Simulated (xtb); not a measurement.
C7H15Te, charge +1, singlet, geometry from GFN2-xTB (a state made from the parent by changing its charge).

The xtb input:
```
$ xtb mol.xyz --gfn 2 --chrg 1 --ohess --json

# file mol.xyz
23

C      1.61775775     2.04763322    -0.00130895
C      1.76509846     0.59144349     0.13791622
C      3.13143547     0.07015454     0.31152454
Te     0.26328556    -0.77052176     0.07633651
C     -1.69718349     0.35094050    -0.18245205
C     -1.63320134     1.22684012    -1.41776320
C     -2.68121522    -0.79447600    -0.36754900
C     -1.99422934     1.13310199     1.08174803
H      0.67737352     2.41867883     0.39960791
H      1.63951672     2.30553970    -1.06512202
H      2.44980555     2.57348427     0.46520998
H      3.79642204     0.48974127    -0.44721595
H      3.53078659     0.40921877     1.27220879
H      3.18104701    -1.01799004     0.28037633
H     -1.33898655     0.65510504    -2.29657466
H     -0.95489552     2.06702374    -1.29500668
H     -2.62698673     1.63184551    -1.60593413
H     -2.68701596    -1.46035209     0.49632319
H     -3.68616737    -0.39040142    -0.48094845
H     -2.45266194    -1.37563467    -1.26138106
H     -2.97675157     1.59352183     0.98409765
H     -2.01787836     0.48292223     1.95468922
H     -1.27523044     1.93060152     1.25747789
```

Problem. What does this run give for the total energy at the end of the optimisation, harmonic frequencies (imaginary ones negative), HOMO-LUMO gap, zero-point energy?

Solution. 
```json
{
  "total_energy_at_the_end_of_the_optimisation": "-25.2657 Eh",
  "harmonic frequencies (imaginary ones negative)": "45, 68, 96, 112, 161, 189, 199, 221, 226, 248, 262, 286, 311, 377, 384, 386, 479, 557, 821, 875, 942, 948, 950, 962, 967, 980, 1016, 1017, 1128, 1179, 1228, 1240, 1248, 1349, 1358, 1396, 1402, 1403, 1409, 1420, 1430, 1443, 1455, 1459, 1461, 1478, 1479, 1480, 2945, 2951, 2983, 2997, 3002, 3012, 3016, 3020, 3023, 3024, 3025, 3028, 3031, 3033, 3049 cm⁻¹",
  "HOMO-LUMO gap": "2.29 eV",
  "zero_point_energy": "123.9 kcal/mol"
}
```
